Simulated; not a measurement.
HfS2 in R3m

```cif
data_Hf3S6
_chemical_formula_sum 'Hf3 S6'
_space_group_name_H-M_alt 'R3m :H'
_space_group_IT_number 160
_space_group_name_Hall 'R 3 -2"'
_cell_length_a 3.54306
_cell_length_b 3.54306
_cell_length_c 21.41318
_cell_angle_alpha 90.000
_cell_angle_beta 90.000
_cell_angle_gamma 120.000
loop_
_atom_site_label
_atom_site_type_symbol
_atom_site_symmetry_multiplicity
_atom_site_Wyckoff_symbol
_atom_site_fract_x
_atom_site_fract_y
_atom_site_fract_z
_atom_site_occupancy
Hf1 Hf 3 a 0.00000 0.00000 0.00000 1
S1 S 3 a 0.00000 0.00000 0.73984 1
S2 S 3 a 0.00000 0.00000 0.59346 1
```

### Question
What layers does a cut along (100) meet, and what is the surface unit cell?

### Answer
Surface mesh 3.543 Å × 21.413 Å, angle 90.0°, area 75.87 Å². The stacking repeats (up to a lateral shift) every 1.023 Å. Layers (atoms within 0.1 Å grouped), per mesh:

```tsv
layer	height (Å)	atoms	formal charge	gap to next (Å)
1	0.00	Hf S2	0	1.02
```

With formal charges Hf +4, S -2: every layer is neutral, Tasker type I (non-polar).

The structure was relaxed: PBE, not spin-polarised, no dispersion term. The cell is a decorated prototype, which may or may not be a known phase. By spglib and pymatgen, symprec 0.01 Å.
